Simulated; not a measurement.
CH$_{6}$BCl$_{2}$N (SMILES CB(Cl)Cl.N), singlet, geometry from GFN2-xTB; the program with SC-NEVPT2/STO-3G, CASSCF(2,2).

The program was given this input:
Input for the program:
```yaml
crystal:
  periodic: [false, false, false]
  atoms:
    - {symbol: B, position_ang: [-0.20955592, -0.09972440, -0.19643336]}
    - {symbol: Cl, position_ang: [0.18357349, 1.68985002, -0.02271410]}
    - {symbol: Cl, position_ang: [0.24872330, -1.06128021, 1.30446514]}
    - {symbol: C, position_ang: [-1.67922837, -0.40807539, -0.76347423]}
    - {symbol: H, position_ang: [-1.86989437, 0.11446416, -1.69841062]}
    - {symbol: H, position_ang: [-2.44756922, -0.08896472, -0.06426778]}
    - {symbol: H, position_ang: [-1.83233281, -1.47167627, -0.93323686]}
    - {symbol: N, position_ang: [0.91955334, -0.60050820, -1.28994257]}
    - {symbol: H, position_ang: [0.84349321, -1.60541892, -1.43886443]}
    - {symbol: H, position_ang: [1.83580494, -0.38826663, -0.89496155]}
    - {symbol: H, position_ang: [0.80772938, -0.09519268, -2.16741624]}
basis:
  gaussian:
    orbitals: STO-3G
magnetization: {spin_polarized: false}
correlation: {method: sc_nevpt2, electrons: all, active_space: {window: {electrons: 2, orbitals: 2}}}
```

What the program printed (banner, timings and long lists left out):

```
Functional definition: HF
490 factors; integrals over basis functions are off by at most 7.9e-5 eV
mean field evaluation 1: about -27979.2466 eV, gradient 2.2e1 eV
mean field evaluation 2: about -27979.4359 eV, gradient 2.2e1 eV
mean field evaluation 4: about -27981.7137 eV, gradient 1.6e0 eV
mean field evaluation 8: about -27981.7272 eV, gradient 1.6e-4 eV
mean field -27981.72721137 eV, -1028.3095083218 hartree, gradient 1.4e-6 eV, S^2 0.000000; 0 other end points of the search recorded, 0 dependent functions left out
reference -27981.72721137 eV, -1028.3095083218 hartree; 29, 29 occupied and 10, 10 virtual orbitals, 490 factors
state -27982.15356756 eV, -1028.3251766229 hartree
state -27982.15356756 eV, -1028.3251766229 hartree; corrected -27986.13369662 eV, -1028.4714436680 hartree
state -27982.00737212 eV, -1028.3198040396 hartree
state -27982.00737212 eV, -1028.3198040396 hartree; corrected -27986.08117446 eV, -1028.4695135142 hartree
state -27982.15356756 eV, -1028.3251766229 hartree; corrected -27986.13369662 eV, -1028.4714436680 hartree
state -27981.97581761 eV, -1028.3186444326 hartree
state -27981.97581761 eV, -1028.3186444326 hartree; corrected -27986.05960938 eV, -1028.4687210121 hartree
state -27982.15356756 eV, -1028.3251766229 hartree; corrected -27986.13369662 eV, -1028.4714436680 hartree
2 active orbitals were swapped for others, from the solution at -27982.00736705 eV, -1028.3198038534 hartree to that at -27982.15356648 eV, -1028.3251765834 hartree; typed "places" are swapped only where nearly empty or full, and so, without "given_window_search", are "orbital_numbers", "shells" and a window whose orbitals a file names under [Active]
the orbitals are reached from a further start. From the first start the search ends at -27981.97581537 eV, -1028.3186443505 hartree
Total energy: -27986.13369662 eV, -1028.4714436680 hartree
```
